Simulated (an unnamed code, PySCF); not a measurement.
A series of substituents X on one scaffold: silaethenyl-X. Gas-phase values, no solvent. One relaxed conformer stands for each flexible species; it need not be the lowest. Strings in code marks are SMILES.

Quantity: vertical ionisation energy (energy after one electron is removed minus that of the parent at the parent's geometry), in eV. The restricted reference of `C=[SiH]Cl`, `C=[SiH]Br` and `C=[SiH]CF` is unstable towards unrestricted orbitals.

Level 1: PBE0-D3(BJ)/def2-TZVP (PySCF)
Level 2: PBE/6-31G* // PBE0-D3(BJ)/def2-TZVP (PySCF)
Level 3: HF/6-31G* // PBE0-D3(BJ)/def2-TZVP (PySCF)
Level 4: HF/def2-TZVPP // PBE0-D3(BJ)/def2-TZVP (unnamed code)

| species | level 1 | level 2 | level 3 | level 4 |
|---|---|---|---|---|
| `C=[SiH]Br` | (withheld) | (withheld) | 7.33 | (withheld) |
| `C=[SiH]NC` (C–Si–N–C torsion 0°) | 7.54 | 7.29 | 6.14 | (withheld) |
| `C=[SiH]CF` (C–Si–C–F torsion 128°) | 8.67 | 8.64 | 7.22 | (withheld) |
| `C=[SiH]Cl` | 8.67 | 8.73 | 7.39 | 7.32 |
| `C=[SiH]SC` (C–Si–S–C torsion 0°) | 7.96 | 7.87 | 6.75 | 6.72 |

Question: Complete the blanks.

Answer: 
- `C=[SiH]Br`, level 1: 8.60
- `C=[SiH]Br`, level 2: 8.61
- `C=[SiH]Br`, level 4: 7.28
- `C=[SiH]NC` (C–Si–N–C torsion 0°), level 4: 6.31
- `C=[SiH]CF` (C–Si–C–F torsion 128°), level 4: 7.27
